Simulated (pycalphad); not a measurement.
An equivalent pycalphad script:

```python
from pycalphad import Database, equilibrium, calculate, variables as v
import numpy as np
db = Database('COST507.tdb')
comps = ['AL', 'SN', 'ZN', 'VA']
phases = ['BCT_A5', 'FCC_A1', 'HCP_ZN', 'LIQUID']
eq = equilibrium(db, comps, phases, {v.X('SN'): 0.0039, v.X('ZN'): 0.0199, v.T: np.arange(1100, 349, -25), v.P: 101325, v.N: 1}, output=['HM', 'SM'])
```

CALPHAD calculation (pycalphad, COST 507 light-alloy database (1999)), 1 atm. The database dates from 1999; later assessments differ in places, in temperatures and in the compounds included. Amounts are mole fractions of atoms.

Results at three of the temperatures:

```
T = 975.00 K, P = 101325 Pa, N = 1 mol of atoms
G = -42072 J/mol, H = 30368 J/mol, S = 74.30 J/(mol K)  (SER reference)
chemical potentials (J/mol): Al -41034, Sn -100170, Zn -81602
phase             fraction      x(Al)      x(Sn)      x(Zn)
LIQUID              1.0000     0.9762     0.0039     0.0199
```

```
T = 950.00 K, P = 101325 Pa, N = 1 mol of atoms
G = -40225 J/mol, H = 29575 J/mol, S = 73.47 J/(mol K)  (SER reference)
chemical potentials (J/mol): Al -39219, Sn -96386, Zn -78573
phase             fraction      x(Al)      x(Sn)      x(Zn)
LIQUID              1.0000     0.9762     0.0039     0.0199
```

```
T = 525.00 K, P = 101325 Pa, N = 1 mol of atoms
G = -17006 J/mol, H = 6180 J/mol, S = 44.17 J/(mol K)  (SER reference)
chemical potentials (J/mol): Al -16716, Sn -29467, Zn -28803
phase             fraction      x(Al)      x(Sn)      x(Zn)
FCC_A1              0.9958     0.9802    6.1e-05     0.0198
LIQUID              0.0042     0.0246     0.9204     0.0550
```

Changes of the phase set, refined by bisection:

| T (K) | phases above | phases below |
|---|---|---|
| 923.3 | liquid | fcc + liquid |
| 489.1 | fcc + liquid | bct (Sn) + fcc + liquid |
| 488.9 | bct (Sn) + fcc + liquid | bct (Sn) + fcc |
| 380.1 | bct (Sn) + fcc | bct (Sn) + fcc + hcp (Zn) |

FCC_A1 is fcc.
